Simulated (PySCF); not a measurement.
Gas-phase reaction: HBNH + NH2 → H2BNH2 + N

Computed with PySCF and rigid-rotor harmonic-oscillator thermochemistry at 1 bar. † marks an energy on the PBE0/def2-TZVP geometry and frequencies; other levels use their own. MP2 freezes the core. 6-31G* has spherical d functions here. Open shells (unrestricted): NH2 (multiplicity 2), N (multiplicity 4); the rest are closed-shell singlets. B3LYP is the form with VWN-RPA correlation. HBNH, H2BNH2: computed as isolated molecules; such fragments, hydroxides, amides, oligomers or adducts are transient or little studied in the gas. MP2 isn't extrapolated to the basis-set limit; its ΔH°(298 K) is 114.4 kJ in def2-SVP and 141.9 kJ in def2-TZVPP. The harmonic model lacks anharmonicity and excited electronic states, which grow with temperature; levels with a mode under 35 cm⁻¹ are left out.

ΔH° and ΔS° at 298 K: B3LYP/6-31G* 138 kJ, -23 J/K; B3LYP/def2-TZVP† 168 kJ, -23 J/K; BLYP/def2-TZVP† 195 kJ, -23 J/K; M06-2X/def2-TZVP† 143 kJ, -23 J/K; MP2/def2-SVP† 114 kJ, -23 J/K; PBE/def2-SVP 178 kJ, -22 J/K.

With the heat capacities included, give log10 K (1 bar) at 500, 1000, 1200, 1800, 2000 K from B3LYP/6-31G*, B3LYP/def2-TZVP†, BLYP/def2-TZVP†, M06-2X/def2-TZVP†, MP2/def2-SVP†, PBE/def2-SVP.


```
T (K)  B3LYP/6-31G*  B3LYP/def2-TZVP†  BLYP/def2-TZVP†  M06-2X/def2-TZVP†  MP2/def2-SVP†  PBE/def2-SVP
-----  ------------  ----------------  ---------------  -----------------  -------------  ------------
500           -15.7             -18.8            -21.6              -16.2          -13.2         -19.9
1000           -8.5             -10.1            -11.5               -8.8           -7.3         -10.6
1200           -7.3              -8.7             -9.8               -7.6           -6.3          -9.0
1800           -5.3              -6.2             -6.9               -5.4           -4.6          -6.4
2000           -4.8              -5.7             -6.4               -5.0           -4.3          -5.8
```
